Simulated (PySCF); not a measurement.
PySCF input file for B(H)(F)(vinyl) (C2H4BF), SMILES FBC=C, B3LYP/pcJ-1. Coordinates come from a B3LYP-D3(BJ)/def2-SVP optimisation. Other conformers were not sampled.

```python
import numpy as np
from pyscf import gto, scf, dft
from pyscf.prop.ssc import rks as ssc

mol = gto.M(
    atom='''
    B    -0.43175622   -0.63637520    0.00000000
    H    -1.64168431   -0.59308269   -0.00000000
    F     0.13563827   -1.83847771    0.00000000
    C     0.43866616    0.64100976   -0.00000000
    C    -0.13432116    1.85791123    0.00000000
    H     1.53417495    0.57211904    0.00000001
    H     0.44442542    2.78830236    0.00000000
    H    -1.22494937    1.96731078    0.00000000
    ''',
    basis='pcJ-1',
    charge=0,
    spin=0,
    max_memory=1600,
    verbose=3,
)
mf = dft.RKS(mol, xc='b3lyp')
mf.grids.level = 3
mf.conv_tol = 1e-10
mf.max_cycle = 100
mf.kernel()
j = ssc.SSC(mf)
j.with_fcsd = True
j.max_cycle_cphf = 80
j.conv_tol = 1e-7
e11 = j.kernel()
```

Program output:

```
converged SCF energy = -203.358071562027
Reduced spin-spin coupling constant K (Hz)
               #0        #1        #2        #3        #4
        0 B    0.00000
        1 H   16.09112   0.00000
        2 F  -18.78794   2.24148   0.00000
        3 C   30.38463   2.77061   3.10184   0.00000
        4 C    2.65853   0.25663   3.58330  34.18420   0.00000
        5 H    0.11114   0.18601   0.06735  19.36895  -0.49037
        6 H    1.45938  -0.00715   0.17416  -0.30263  21.27887
        7 H    0.89889   0.00521   0.00955   0.17447  21.38646
               #5        #6        #7
        5 H    0.00000
        6 H    0.44574   0.00000
        7 H    0.67555   0.13869   0.00000
Spin-spin coupling constant J (Hz)
               #0        #1        #2        #3        #4
        0 B    0.00000
        1 H  161.10401   0.00000
        2 F  -177.06011  65.82809   0.00000
        3 C   76.51008  21.74075  22.91075   0.00000
        4 C    6.69432   2.01379  26.46693  67.46352   0.00000
        5 H    1.11270   5.80350   1.97783 151.98654  -3.84790
        6 H   14.61130  -0.22305   5.11484  -2.37469 166.97350
        7 H    8.99967   0.16259   0.28039   1.36907 167.81775
               #5        #6        #7
        5 H    0.00000
        6 H   13.90696   0.00000
        7 H   21.07729   4.32699   0.00000
```

The run converged.

Cost: about 3 core-minutes (a rough figure).
